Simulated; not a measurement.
DFT, PBE, plane waves, the program's default PAW files: diamond-structure Si, atoms displaced (Si216), 216 atoms. Basis and mesh were picked for this test and aren't claimed converged.

| Quantity | Value |
|---|---|
| cell | 16.29, 16.29, 16.29 Å; 90, 90, 90° |
| distance to the nearest atom | 2.23 to 2.36 Å |
| task | single point |
| k mesh | 1×1×1 |
| hamiltonian.xc | pbe |
| kind of files | paw |
| scf.occupations.method | fixed |
| output.forces | true |
| memory maximum (--max-ram) | 200GiB |
| accuracy | medium (default) |
| basis.precision | auto (default) |
| basis.xc_grid | 2 (default) |
| scf.mixing.algorithm | auto (default) |
| scf.mixing.preconditioner | auto (default) |
| scf.convergence.dr2_threshold | 1e-06 (default) |
| scf.lower_state_search | light (default) |
| k-points after symmetry | 1 |
| bands at the start | 648 |
| electrons | 864 |
| plane waves at Γ | 84727 |
| cutoff (eV) | 420 |
| FFT grid | 120×120×120 |
| symmetry operations | 1 |

Hardware: Arm Neoverse V2, 96 cores on 1 socket, no SMT, 1 L3 cache group.

Wall times, medians of two to five repeats, each run alone on the node (launch to exit). Processes are pinned to neighbouring cores unless said otherwise. The times hold for this build (release build for Arm (Neoverse V2), one process with threads). Scratch files lie in a memory file system.

First run (64 threads, scf.eigensolver.kind = auto (default), scf.eigensolver.max_subspace_factor = not set, scf.eigensolver.mixed_precision = false (default), scf.eigensolver.full_accuracy = false (default)):

```
── phase timings ───────────────────────
phase                  total
diag                  3.703s
density               0.373s
complement_search     0.347s
forces                0.308s
potential             0.206s
mixing                0.025s
xc_out                0.018s
paw_out               0.003s
energy_assemble       0.002s
energy                0.002s
fermi                 0.000s
hubbard               0.000s
efg                   0.000s
charged_cell          0.000s
work_function         0.000s
Σ                     4.989s
```

Second run:

```
── phase timings ───────────────────────
phase                  total
diag                 18.255s
complement_search     0.493s
density               0.351s
forces                0.271s
potential             0.206s
xc_out                0.058s
mixing                0.029s
paw_out               0.007s
energy                0.002s
energy_assemble       0.002s
fermi                 0.000s
hubbard               0.000s
work_function         0.000s
charged_cell          0.000s
efg                   0.000s
Σ                    19.675s
```

### Question
Both blocks come from the same system on the same machine. Which change was made from the first run to the second?
A) scf.eigensolver.full_accuracy = true
B) scf.eigensolver.mixed_precision = true
C) scf.eigensolver.kind = davidson, scf.eigensolver.max_subspace_factor = 6
D) scf.eigensolver.kind = davidson, scf.eigensolver.mixed_precision = true

### Answer
C, scf.eigensolver.kind = davidson, scf.eigensolver.max_subspace_factor = 6. The largest move is in band solves (diag): 3.7 s to 18 s. The band solves carry the change: the iterations make 7561 against 13470 applications of H to a band, at 0.49 against 1.4 ms of diag time each. As resolved by the program: band solver band_cg against davidson. The other changes gave 35 s (scf.eigensolver.mixed_precision = true), 35 s (scf.eigensolver.kind = davidson, scf.eigensolver.mixed_precision = true), 41 s (scf.eigensolver.full_accuracy = true), against 20 s here and 5.4 s at first.

Keys are those of the program.
